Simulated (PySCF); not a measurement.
Gas-phase reaction: 2 BH₂ + 4 NH ⇌ 2 H₂BNH₂ + N₂

Computed with PySCF and rigid-rotor harmonic-oscillator thermochemistry at 1 bar. S°(298 K) at PBE0/def2-TZVP differs from the NASA 1993 table for BH₂ (+14 J/mol/K); whether the harmonic model or the table's entry is off was not settled. † marks an energy on the PBE0/def2-TZVP geometry and frequencies; other levels use their own. CCSD(T) freezes the core. 6-31G* has spherical d functions here. Open shells (unrestricted): BH₂ (multiplicity 2), NH (multiplicity 3); the rest are closed-shell singlets. B3LYP is the form with VWN-RPA correlation. H₂BNH₂: computed as isolated molecules; such fragments, hydroxides, amides, oligomers or adducts are transient or little studied in the gas. CCSD(T) isn't extrapolated to the basis-set limit; its ΔH°(298 K) is -2155.8 kJ in def2-SVP and -2177.2 kJ in def2-TZVPP. The harmonic model lacks anharmonicity and excited electronic states, which grow with temperature; levels with a mode under 35 cm⁻¹ are left out.

ΔH° and ΔS° at 298 K: B3LYP/6-31G* -2163 kJ, -464 J/K; B3LYP/def2-TZVP† -2182 kJ, -465 J/K; CCSD(T)/def2-SVP† -2156 kJ, -465 J/K; CCSD(T)/def2-TZVPP† -2177 kJ, -465 J/K; PBE/def2-TZVP† -2274 kJ, -465 J/K; PBE0/def2-TZVP -2186 kJ, -465 J/K.

Task: With the heat capacities included, give log10 K (1 bar) at 500, 800, 1000, 1600, 2500 K from B3LYP/6-31G*, B3LYP/def2-TZVP†, CCSD(T)/def2-SVP†, CCSD(T)/def2-TZVPP†, PBE/def2-TZVP†, PBE0/def2-TZVP.

Result: 
```json
[
 {"T (K)": "500", "B3LYP/6-31G*": "201.4", "B3LYP/def2-TZVP†": "203.4", "CCSD(T)/def2-SVP†": "200.6", "CCSD(T)/def2-TZVPP†": "202.9", "PBE/def2-TZVP†": "212.9", "PBE0/def2-TZVP": "203.8"},
 {"T (K)": "800", "B3LYP/6-31G*": "116.2", "B3LYP/def2-TZVP†": "117.4", "CCSD(T)/def2-SVP†": "115.7", "CCSD(T)/def2-TZVPP†": "117.1", "PBE/def2-TZVP†": "123.4", "PBE0/def2-TZVP": "117.7"},
 {"T (K)": "1000", "B3LYP/6-31G*": "87.8", "B3LYP/def2-TZVP†": "88.8", "CCSD(T)/def2-SVP†": "87.4", "CCSD(T)/def2-TZVPP†": "88.5", "PBE/def2-TZVP†": "93.5", "PBE0/def2-TZVP": "89.0"},
 {"T (K)": "1600", "B3LYP/6-31G*": "45.3", "B3LYP/def2-TZVP†": "45.9", "CCSD(T)/def2-SVP†": "45.0", "CCSD(T)/def2-TZVPP†": "45.7", "PBE/def2-TZVP†": "48.8", "PBE0/def2-TZVP": "46.0"},
 {"T (K)": "2500", "B3LYP/6-31G*": "19.9", "B3LYP/def2-TZVP†": "20.3", "CCSD(T)/def2-SVP†": "19.8", "CCSD(T)/def2-TZVPP†": "20.2", "PBE/def2-TZVP†": "22.2", "PBE0/def2-TZVP": "20.4"}
]
```
